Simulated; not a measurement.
Cl3Si, SMILES Cl[Si](Cl)Cl, multiplicity 2.

Geometry: ωB97X-D3(BJ)/def2-SVP. The isomer is the one that the SMILES or the coordinates give; other isomers of the formula were not compared.

Two levels are set side by side: PBE/def2-SVPD and CAM-B3LYP/def2-SVPD. Energy differences of separate SCF runs at the same geometry; the states with an electron removed or added have multiplicity 1 and 1. Differences are taken from unrounded values.

```
quantity                         CAM-B3LYP
-------------------------------  ---------
vertical ionisation energy (eV)       9.50
vertical electron affinity (eV)       2.07
```

**Question.** What does PBE give, and how far is it from CAM-B3LYP? (Estimate from the structure and the level; the computed values follow.)

**Answer.** 
```csv
quantity,PBE,PBE minus CAM-B3LYP
vertical ionisation energy (eV),9.13,-0.36
vertical electron affinity (eV),1.97,-0.10
```
